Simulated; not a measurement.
Unnamed-code run on MgMnO3 (R-3, 10 atoms in the cell): self-consistent single point

Method of the run: LDA (PW92), default PAW files made with PBE (plane waves; the unnamed code).

Input as run:

Input for the unnamed code:
```yaml
crystal:
  lattice:
    - [2.554967, 1.475111, 4.715036]
    - [-2.554967, 1.475111, 4.715036]
    - [0.000000, -2.950221, 4.715036]
  atoms:
    - { symbol: Mg, position_ang: [0.000000, 0.000000, 5.026747] }
    - { symbol: Mg, position_ang: [0.000000, 0.000001, 9.118361] }
    - { symbol: O, position_ang: [-0.870605, -1.648686, 8.181436] }
    - { symbol: O, position_ang: [1.863107, 0.070378, 8.181436] }
    - { symbol: O, position_ang: [-0.992502, 1.578310, 8.181436] }
    - { symbol: O, position_ang: [0.870605, 1.648687, 5.963672] }
    - { symbol: O, position_ang: [-1.863107, -0.070377, 5.963672] }
    - { symbol: O, position_ang: [0.992502, -1.578309, 5.963672] }
    - { symbol: Mn, position_ang: [-0.000000, 0.000000, 2.070844], spin: 4.0 }
    - { symbol: Mn, position_ang: [0.000000, 0.000001, 12.074264], spin: 4.0 }
basis:
  ecutwfc: 420.0
kpoints:
  mp_grid:
    grid: [5, 5, 5]
hamiltonian:
  xc: lda
  pseudopotentials:
    kind: paw
magnetization:
  spin_polarized: true
scf:
  occupations:
    method: gaussian
    width: 0.272
output:
  forces: true
  eigenvalues: true
  stress: true
```

Output, abridged:

```
WARN dft: RAYON_NUM_THREADS=1 ignored (pool sized by the plan → 1); use --threads N
Pseudopotentials: kind: paw
Pseudopotential: Mg, paw, valence charge 10
Pseudopotential: O, paw, valence charge 6
Pseudopotential: Mn, paw, valence charge 15
Crystal: 10 atoms, lattice volume = 106.622 Å³
Basis set: ecut = 420 eV, 2109 PW (Γ)
Bands: 57, of which v1, the nominal top of the filled ones, is band 43 counted from 1 (42 counted from 0)
Symmetry: 6 space group operations
Space group: R-3 (ITA 148), of the structure as read, at distance tolerance 4.7e-5 Å
Magnetic group: BNS 148.17 (UNI 1247), of the structure as read, at distance tolerance 4.7e-5 Å
k-points: 23 of 125
PAW frozen core: Mg, regenerated for the run's functional, and the local potential with it
PAW frozen core: O, regenerated for the run's functional, and the local potential with it
PAW frozen core: Mn, regenerated for the run's functional, and the local potential with it
Initial density: superposition of atomic densities (chi_scale 0.1, normalization cell, long waves kept (reshape's long-wave potential 0.01 eV rms))
Starting moments: Σ|m| = 8 μB on 2 of 10 sites
Initial wavefunctions: pseudopotential atomic-orbital guess
Eigensolver: davidson
Functional: x = slater, c = lda
SCF iter   1: F=—  HF=-14823.176942 eV  |F-HF|=—  |Δ(HF+E_count)|=         —  Δρ=7.53e-2 (↑4.57e-2 ↓7.53e-2)  dr2=8.72e0  dr2_m=1.42e0  M=5.999 μB ∫|m|=6.364 μB  β_m=0.30  ethr=3.10e-3  ⟨swp⟩=5.4  Hψ=8863  notcnv=0  defer=16
Mixer restart at iter 1: flushing history
all-band conjugate gradients solve this SCF's bands
preconditioner: auto → Resta (q_TF=auto, 2.632 Å⁻¹)
spin=Collinear: Resta preconditioning applied to the charge; magnetization (m = ρ↑ − ρ↓) channel mixes plain (no charge-response kernel on spin).
SCF iter   2: F=—  HF=-14823.157272 eV  |F-HF|=—  |Δ(HF+E_count)|=   1.97e-2  Δρ=3.92e-2 (↑3.58e-2 ↓3.92e-2)  dr2=1.57e0  dr2_m=8.81e-1  M=6.000 μB ∫|m|=6.327 μB  β_m=0.43  ethr=3.10e-3  ⟨swp⟩=2.0  Hψ=4815  notcnv=0  defer=226
SCF iter   3: F=—  HF=-14822.735953 eV  |F-HF|=—  |Δ(HF+E_count)|=   4.21e-1  Δρ=2.00e-2 (↑1.57e-2 ↓2.00e-2)  dr2=5.85e-1  dr2_m=1.77e-1  M=6.000 μB ∫|m|=6.318 μB  β_m=0.53  ethr=1.83e-3  ⟨swp⟩=2.0  Hψ=3249  notcnv=0  defer=227
SCF iter   4: F=—  HF=-14822.644387 eV  |F-HF|=—  |Δ(HF+E_count)|=   9.16e-2  Δρ=3.66e-3 (↑3.66e-3 ↓2.99e-3)  dr2=3.60e-2  dr2_m=1.02e-3  M=6.000 μB ∫|m|=6.299 μB  β_m=0.77  ethr=6.80e-4  ⟨swp⟩=2.5  Hψ=4524  notcnv=0  defer=227
SCF iter   5: F=—  HF=-14822.645161 eV  |F-HF|=—  |Δ(HF+E_count)|=   7.74e-4  Δρ=1.35e-3 (↑7.47e-4 ↓1.35e-3)  dr2=4.61e-3  dr2_m=1.68e-4  M=6.000 μB ∫|m|=6.294 μB  β_m=0.82  ethr=4.19e-5  ⟨swp⟩=2.3  Hψ=4732  notcnv=0  defer=227
SCF iter   6: F=—  HF=-14822.645844 eV  |F-HF|=—  |Δ(HF+E_count)|=   6.84e-4  Δρ=4.09e-4 (↑4.09e-4 ↓2.52e-4)  dr2=3.30e-4  dr2_m=3.69e-5  M=6.000 μB ∫|m|=6.296 μB  β_m=0.91  ethr=5.36e-6  ⟨swp⟩=2.1  Hψ=4327  notcnv=0  defer=227
SCF iter   7: F=—  HF=-14822.645831 eV  |F-HF|=—  |Δ(HF+E_count)|=   1.36e-5  Δρ=1.87e-4 (↑1.73e-4 ↓1.87e-4)  dr2=1.05e-4  dr2_m=1.88e-6  M=6.000 μB ∫|m|=6.297 μB  β_m=0.83  ethr=3.84e-7  ⟨swp⟩=2.0  Hψ=3738  notcnv=0  defer=227
SCF iter   8: F=—  HF=-14822.645814 eV  |F-HF|=—  |Δ(HF+E_count)|=   1.64e-5  Δρ=5.56e-5 (↑4.00e-5 ↓5.56e-5)  dr2=1.04e-5  dr2_m=2.21e-7  M=6.000 μB ∫|m|=6.297 μB  β_m=0.91  ethr=1.22e-7  ⟨swp⟩=2.0  Hψ=3599  notcnv=0  defer=227
SCF iter   9: F=—  HF=-14822.645814 eV  |F-HF|=—  |Δ(HF+E_count)|=   3.41e-8  Δρ=1.52e-5 (↑1.52e-5 ↓1.08e-5)  dr2=7.83e-7  dr2_m=1.17e-8  M=6.000 μB ∫|m|=6.297 μB  β_m=0.96  ethr=1.21e-8  ⟨swp⟩=2.0  Hψ=4456  notcnv=0  defer=227
SCF iter  10: F=—  HF=-14822.645814 eV  |F-HF|=—  |Δ(HF+E_count)|=   3.86e-8  Δρ=3.22e-6 (↑3.22e-6 ↓2.48e-6)  dr2=3.82e-8  dr2_m=3.22e-10  M=6.000 μB ∫|m|=6.297 μB  β_m=0.98  ethr=9.10e-10  ⟨swp⟩=2.5  Hψ=4523  notcnv=0  defer=227
SCF iter  11: F=-14822.645814 eV  HF=-14822.645814 eV  |F-HF|=2.02e-9  |Δ(HF+E_count)|=   1.12e-9  Δρ=8.59e-7 (↑6.34e-7 ↓8.59e-7)  dr2=2.58e-9  dr2_m=3.86e-11  M=6.000 μB ∫|m|=6.297 μB  ethr=4.44e-11  ⟨swp⟩=8.9  Hψ=10396  notcnv=0
SCF 1 converged in 11 iterations: F = -14822.645814 eV  dr2 = 2.58e-9
SCF converged after 11 iterations
Magnetization: 5.9999 μB (46.0000 up, 40.0000 down)
Absolute magnetization: 6.3196 μB (∫|ρ↑−ρ↓|, with the PAW one-centre terms)
Spin contamination: 0.1100 ħ² per cell (⟨S²⟩ above its minimum at these occupations)
Per-site moments (μB) at R_I (Å): [(0.008199072151121877, 0.8607273997969012), (0.008199072151121856, 0.8607273997969012), (0.032492266697350156, 0.7764680443239157), (0.03249226669735031, 0.7764680443239159), (0.032492266697350156, [...]
Free energy (F): -14822.645814 eV
Harris-Foulkes:  -14822.645814 eV  (|F-HF|=2.02e-9)
Internal energy: -14822.645623 eV  (E = F + TS)
E sigma→0 (E₀):  -14822.645718 eV
Entropy (-TS):   -0.000192 eV (-0.019 meV/atom)
Fermi energy:    8.217935 eV
--- Per-component energies (eV) ---
  E_band       = -1337.541638
  E_kinetic    = 1785.778021
  E_local      = -9438.460693  (includes V_loc(G=0)·N_el)
  E_nonlocal   = 974.169152
  E_hartree    = 3558.188153
  E_xc         = -714.452332
  E_vxc        = -919.714427  (∫ρ·V_xc dr)
  E_paw        = -3898.767214  (= ΣΔE_a)
  E_vpaw       = -855.702348  (= ΣTr[D̂ρ^β])
  E_aug_tail   = 0.014843  (compensation charges beyond the density's cutoff)
  E_ewald      = -7090.765946
  E_core_change = 1.650394  (= ΣΔE_core)
  E_smearing   = -0.000192  (= −TS)
  E_closure    = 0.000000  (closes the sum)
  Σ components = -14822.645814   (vs F -14822.645814, Δ=0.00e0)
--- Forces (eV/Å), atoms counted from 1 ---
  atom   1  Mg    -0.00000000     0.00000000     0.03543395
  atom   2  Mg     0.00000000    -0.00000000    -0.03543395
  atom   3  O     -0.37590862    -0.37871153    -0.67697152
  atom   4  O      0.51592809    -0.13619068    -0.67697153
  atom   5  O     -0.14001947     0.51490214    -0.67697155
  atom   6  O      0.37590862     0.37871153     0.67697152
  atom   7  O     -0.51592809     0.13619068     0.67697153
  atom   8  O      0.14001947    -0.51490214     0.67697155
  atom   9  Mn     0.00000000     0.00000005     1.43028345
  atom  10  Mn    -0.00000000    -0.00000005    -1.43028345
  max |Σ_I F_I| component: 1.11e-16 eV/Å
--- Stress (GPa, compression-positive) ---
      -23.588381      -0.000000       0.000000
        0.000000     -23.588381       0.000000
       -0.000000       0.000000     -22.657425
  P = ⅓ Tr σ = -23.2781 GPa (-232.781 kbar)
  The stress holds the Pulay correction. Without it, at fixed plane waves, as pw.x and ABINIT print it: P = -24.2172 GPa
--- Band table (eV; the first three rows and the last of 46) ---
  k-point 0 ↑: bands = ["-72.9262", "-72.9195", "-65.0863", "-65.0825", "-42.0054", "-42.0054", "-41.9653", "-41.9653", "-41.9281", "-41.9200", "-32.5358", "-32.5358", "-32.5187", "-32.5139", "-32.5121", "-32.5121", "-10.5777", "-9.1111", "-9.0426", [...]
  k-point 1 ↑: bands = ["-72.9256", "-72.9200", "-65.0860", "-65.0829", "-42.0065", "-42.0028", "-41.9685", "-41.9643", "-41.9272", "-41.9204", "-32.5366", "-32.5346", "-32.5179", "-32.5166", "-32.5117", "-32.5112", "-10.4411", "-9.2216", "-9.0828", [...]
  k-point 2 ↑: bands = ["-72.9243", "-72.9213", "-65.0853", "-65.0836", "-42.0081", "-41.9970", "-41.9751", "-41.9627", "-41.9253", "-41.9217", "-32.5377", "-32.5320", "-32.5204", "-32.5162", "-32.5122", "-32.5102", "-10.0890", "-9.5711", "-9.1104", [...]
  k-point 22 ↓: bands = ["-69.8815", "-69.8750", "-65.0791", "-65.0760", "-39.0972", "-39.0926", "-39.0517", "-39.0469", "-38.9176", "-38.9080", "-32.5282", "-32.5263", "-32.5096", "-32.5079", "-32.5033", "-32.5027", "-9.9548", "-9.4820", "-9.0833", [...]
```

The run converged in 11 iterations.

The starting cell was generated: these elements placed on a structure prototype, without a prior relaxation; it need not be a known phase or ordering of this composition. Its lattice was rescaled by a random factor within 2.5 % of one. The magnetic order is the one reached from the typed start; others were not searched systematically. With a pressure of about -23 GPa the cell is away from its equilibrium volume at this level. Forces in this geometry exceed 1 eV/Å. The unnamed code's pressure includes its estimate of the finite-basis (Pulay) stress. Without the estimate this run gives -24.22 GPa.
